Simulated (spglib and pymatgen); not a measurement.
Total pair distribution g(r) of the ideal crystal, all pairs weighted alike, broadened by a Gaussian of σ = 0.08 Å:

| r (Å) | g(r) |
|---|---|
| 2.4 | 0.00 |
| 2.5 | 0.03 |
| 2.6 | 0.67 |
| 2.7 | 2.98 |
| 2.8 | 2.81 |
| 2.9 | 0.75 |
| 3.0 | 0.84 |
| 3.1 | 1.78 |
| 3.2 | 3.72 |
| 3.3 | 2.75 |
| 3.4 | 1.38 |
| 3.5 | 2.04 |
| 3.6 | 1.09 |
| 3.7 | 0.14 |
| 3.8 | 0.01 |
| 3.9 | 0.05 |
| 4.0 | 0.41 |
| 4.1 | 0.79 |
| 4.2 | 0.54 |
| 4.3 | 0.95 |
| 4.4 | 1.14 |
| 4.5 | 0.72 |
| 4.6 | 0.21 |
| 4.7 | 0.04 |
| 4.8 | 0.43 |
| 4.9 | 1.80 |
| 5.0 | 2.05 |
| 5.1 | 1.38 |
| 5.2 | 0.93 |
| 5.3 | 0.82 |
| 5.4 | 0.75 |
| 5.5 | 0.88 |
| 5.6 | 0.79 |
| 5.7 | 0.70 |
| 5.8 | 2.15 |
| 5.9 | 2.38 |
| 6.0 | 1.13 |

### Question
Pick the candidate that matches the pair distribution.
A) CaSn2Ir, Cmcm (No. 63), a = 4.3415 Å, b = 10.8419 Å, c = 7.5999 Å, α = β = γ = 90.00°
B) Ca3SnO, Pm-3m (No. 221), a = b = c = 4.8265 Å, α = β = γ = 90.00°
C) SnIr2Se5, P2/m (No. 10), a = 7.7271 Å, b = 3.7781 Å, c = 12.9218 Å, α = γ = 90.00°, β = 101.86°
D) HoSnIr, P-62m (No. 189), a = b = 7.4878 Å, c = 3.8539 Å, α = β = 90.00°, γ = 120.00°

### Answer
A, CaSn2Ir, Cmcm (No. 63), a = 4.3415 Å, b = 10.8419 Å, c = 7.5999 Å, α = β = γ = 90.00°

Other candidates: SnIr2Se5, DFT-relaxed, Materials Project mp-1195050; Ca3SnO, DFT-relaxed, Materials Project mp-29241; HoSnIr, DFT-relaxed, Materials Project mp-1079423.

Structure: Materials Project mp-11957, relaxed with DFT. (spglib and pymatgen; tolerance 0.01 Å.)
